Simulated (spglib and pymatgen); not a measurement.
**CaNiP₂O₇: a form to analyse**

This cell was written in a non-standard basis with a shifted origin.

```
CELL_PARAMETERS angstrom
      6.34195     0.87631     6.96388
      3.90662    -5.21103     6.96388
      2.40641     5.21103    -6.96388
ATOMIC_POSITIONS crystal
  Ca 0.43593 0.42813 0.65987
  Ca 0.73273 0.53813 0.31507
  Ni 0.76033 0.55873 0.93487
  Ni 0.40833 0.40753 0.04007
  O  0.11783 0.69303 0.00867
  O  0.42683 0.06093 0.81777
  O  0.45983 0.98783 0.33687
  O  0.05083 0.27323 0.96627
  O  0.82523 0.15423 0.66087
  O  0.74183 0.90533 0.15717
  O  0.34343 0.81203 0.31407
  O  0.15613 0.05393 0.17907
  O  0.01253 0.91233 0.79587
  O  0.70883 0.97843 0.63807
  O  0.52393 0.71783 0.80617
  O  0.96303 0.53733 0.69327
  O  0.64473 0.24843 0.16877
  O  0.20563 0.42893 0.28167
  P  0.30433 0.10103 0.94637
  P  0.86433 0.86523 0.02857
  P  0.93053 0.88363 0.60757
  P  0.23813 0.08263 0.36737
```

Task: Find the space group, the conventional cell and the occupied Wyckoff positions.

Result: Triclinic, point group -1, Pearson symbol aP22; the primitive cell holds 22 atoms. Sites, in one of the equivalent choices of origin:

Space group P-1 (No. 2); a = 6.3130 Å, b = 6.5564 Å, c = 7.0189 Å, α = 83.26°, β = 89.76°, γ = 68.20°

| atom | site | symmetry | x | y | z |
|---|---|---|---|---|---|
| Ca | 2i | 1 | 0.7034 | 0.2726 | 0.3758 |
| Ni | 2i | 1 | 0.2484 | 0.1282 | 0.1958 |
| P | 2i | 1 | 0.1621 | 0.6590 | 0.1210 |
| P | 2i | 1 | 0.2467 | 0.2196 | 0.6266 |
| O | 2i | 1 | 0.9203 | 0.2525 | 0.0900 |
| O | 2i | 1 | 0.2434 | 0.8113 | 0.2222 |
| O | 2i | 1 | 0.3257 | 0.4160 | 0.1444 |
| O | 2i | 1 | 0.3574 | 0.3792 | 0.5490 |
| O | 2i | 1 | 0.1198 | 0.1553 | 0.4692 |
| O | 2i | 1 | 0.0671 | 0.3484 | 0.7729 |
| O | 2i | 1 | 0.4120 | 0.0023 | 0.7386 |

Structure: Materials Project mp-1042016, relaxed with DFT. By spglib and pymatgen, symprec 0.01 Å.
